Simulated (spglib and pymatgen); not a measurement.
Simulated powder pattern, Cu Kα1, λ = 1.54056 Å (kinematic, ideal powder, no thermal factors, no anomalous dispersion; the 14 strongest lines at most, above 1 %, up to 2θ = 90°):

| 2θ (°) | I/Imax (%) |
|---|---|
| 3.73 | 100 |
| 7.46 | 1.2 |
| 11.21 | 12 |
| 14.96 | 5.8 |
| 32.45 | 1.5 |
| 32.68 | 2.5 |
| 33.34 | 2.6 |
| 34.43 | 2.2 |
| 35.91 | 1.5 |
| 37.73 | 4.0 |
| 39.86 | 3.8 |
| 44.90 | 1.4 |
| 47.76 | 2.8 |
| 50.80 | 1.2 |

Q: To which candidate does the pattern belong?
A) WO3, Pmma (No. 51), a = 7.7203 Å, b = 3.8597 Å, c = 3.8668 Å, α = β = γ = 90.00°
B) WS2, P-3m1 (No. 164), a = b = 3.1832 Å, c = 23.6688 Å, α = β = 90.00°, γ = 120.00°
C) WO3, Cmcm (No. 63), a = 5.4782 Å, b = 5.4815 Å, c = 7.6976 Å, α = β = γ = 90.00°

A: B, WS2, P-3m1 (No. 164), a = b = 3.1832 Å, c = 23.6688 Å, α = β = 90.00°, γ = 120.00°

Other candidates: WO3, DFT-relaxed, Materials Project mp-715923; WO3, DFT-relaxed, Materials Project mp-2383052.

Coordinates from mp-1023925 of the Materials Project (computed, not measured). Analysis: spglib and pymatgen, 0.01 Å.
